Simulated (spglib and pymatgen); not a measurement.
**ZrP$_{2}$ in Pnma**

Space group Pnma (No. 62); a = 6.5259 Å, b = 3.5256 Å, c = 8.7883 Å, α = 90.00°, β = 90.00°, γ = 90.00°

```csv
atom,site,symmetry,x,y,z
Zr,4c,.m.,0.2188,0.7500,0.3371
P,4c,.m.,0.4041,0.2500,0.1448
P,4c,.m.,0.1070,0.7500,0.0393
```

In the conventional cell, repeated periodically, the P atom at (0.1070, 0.7500, 0.0393) of the first cell is removed; no atom relaxes.

**Question.** Give the symmetry of the changed crystal and its independent sites.

**Answer.** Monoclinic, point group m (order 2, from 8), Pearson symbol mP11. Geometry alone; nothing is said of energy. Sites in one of the equivalent settings:

Space group Pm (No. 6); a = 6.526 Å, b = 3.526 Å, c = 8.788 Å, α = 90.00°, β = 90.00°, γ = 90.00°

```tsv
atom	site	symmetry	x	y	z
Zr	1a	m	0.2812	0.0000	0.8371
Zr	1b	m	0.7188	0.5000	0.1629
Zr	1b	m	0.2188	0.5000	0.3371
Zr	1a	m	0.7811	0.0000	0.6629
P	1a	m	0.9041	0.0000	0.3552
P	1b	m	0.0959	0.5000	0.6448
P	1b	m	0.5959	0.5000	0.8552
P	1a	m	0.4041	0.0000	0.1448
P	1b	m	0.6070	0.5000	0.4607
P	1a	m	0.3930	0.0000	0.5393
P	1a	m	0.8930	0.0000	0.9607
```

The structure is the DFT-relaxed one (GGA, GGA+U or r2SCAN) of Materials Project entry mp-1523. (spglib and pymatgen; tolerance 0.01 Å.)
